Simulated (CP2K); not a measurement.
Troubleshooting CP2K: a failed run on Ag3AuS2 (P1, 6 atoms in the cell). The aim is a self-consistent single point with DFT LDA (Pade form), GPW, DZVP-MOLOPT-SR-GTH basis, GTH-PADE potentials (GTH_POTENTIALS).

Cell that was meant: a = 4.8423 Å, b = 4.9803 Å, c = 5.9747 Å, α = 88.53°, β = 84.99°, γ = 80.96°.

Part of the input:

```
      SCF_GUESS ATOMIC
      EPS_SCF 1E-7
      MAX_SCF 100
      ADDED_MOS 11
      &DIAGONALIZATION
        ALGORITHM STANDARD
      &END DIAGONALIZATION
[...]
      S        0.01526000     0.01117000     0.02358000
      S        0.54193000     0.44119000     0.44626000
      Au       0.30215000     0.73404000     0.74064000
      S        0.01526000     0.01117000     0.02358000
    &END COORD
    &KIND Ag
      BASIS_SET DZVP-MOLOPT-SR-GTH-q11
```

The program printed (abridged):

```
 GLOBAL| Method name                                                        CP2K
 GLOBAL| Project name                                                       bulk
 GLOBAL| Run type                                                   ENERGY_FORCE

 WARNING| Particles:       7      4 at distance [au]:     0.00000000 less than:      0.01889726; increase EMAX_SPLINE.

 *******************************************************************************
 *   ___                                                                       *
 *  /   \                                                                      *
 * [ABORT]                                                                     *
 *  \___/                GEOMETRY wrong or EMAX_SPLINE too small!              *
 *    |                                                                        *
 *  O/|                                                                        *
 * /| |                                                                        *
 * / \                                               fist_neighbor_lists.F:606 *
 *******************************************************************************

 ===== Routine Calling Stack =====

            7 build_neighbor_lists
            6 build_fist_neighbor_lists
            5 topology_generate_bond_3
            4 topology_generate_bond
            3 connectivity_control
            2 topology_control
            1 CP2K
Abort(1) on node 0 (rank 0 in comm 0): application called MPI_Abort(MPI_COMM_WORLD, 1) - process 0
```

### Question
From the messages shown, name the fault and mend the input.

### Answer
The fault is one atom entered twice; here the program stops on it instead of giving results. To fix it, remove the duplicate atom. The program stopped before any SCF iteration.

An input that runs soundly differs in these lines (not the only fix; some lines may just follow from the change or write a value another way):
```diff
-      ADDED_MOS 11
+      ADDED_MOS 10
-      S        0.01526000     0.01117000     0.02358000
```

With that input, the run converged in 17 iterations: free energy E − TS -4480.8560 eV; top of the valence band (on the code's own zero) 3.46 eV; gap on the k-point mesh 0.19 eV; pressure -9.14 GPa; largest force (vector length) 0.405 eV/Å (DFT LDA (Pade form), GPW, DZVP-MOLOPT-SR-GTH basis, GTH-PADE potentials (GTH_POTENTIALS)).

On the sound input: the starting cell comes from a database of computed structures (which also holds hypothetical and non-ambient phases and stackings), without a prior relaxation at this level. Its lattice was rescaled by a random factor within 2.5 % of one. Spin-orbit coupling is off. Values carry the incompleteness of an atom-centred basis. With a pressure of about -9 GPa the cell is away from its equilibrium volume at this level.
